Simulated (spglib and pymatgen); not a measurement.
GeTe(PbSe)$_{2}$ structure problem

```
CELL_PARAMETERS angstrom
      4.32053     0.00000     0.00000
     -2.16027     3.74169     0.00000
      0.00000     0.00000    10.83392
ATOMIC_POSITIONS crystal
  Ge 0.00000 0.00000 0.00620
  Te 0.66667 0.33333 0.86465
  Pb 0.66667 0.33333 0.31332
  Pb 0.33333 0.66667 0.65422
  Se 0.33333 0.66667 0.16037
  Se 0.00000 0.00000 0.50123
```

Q: Compute the reciprocal basis b1, b2, b3 (a_i·b_j = 2π δ_ij).

A: rows in 1/Å:
```
1.4543  0.8396  0.0000
0.0000  1.6792  0.0000
0.0000  0.0000  0.5800
```

Zone volume 1.416 Å⁻³.

Q: How many irreducible k-points remain of a Γ-centred 6×6×2 mesh, with time reversal?

A: 14 of 72.

Q: Which high-symmetry points and path would a band plot use?

A: This is not unique; one that fits is the path of Hinuma et al. (seekpath, lattice type hP2): Γ–M, M–K, K–Γ, Γ–A, A–L, L–H, H–A, L–M, H–K.

| point | k1 | k2 | k3 |
|---|---|---|---|
| Γ | 0.0000 | 0.0000 | 0.0000 |
| M | 0.5000 | 0.0000 | 0.0000 |
| K | 0.3333 | 0.3333 | 0.0000 |
| A | 0.0000 | 0.0000 | 0.5000 |
| L | 0.5000 | 0.0000 | 0.5000 |
| H | 0.3333 | 0.3333 | 0.5000 |

Structure: Materials Project mp-1224368, relaxed with DFT. By spglib and pymatgen, symprec 0.01 Å.
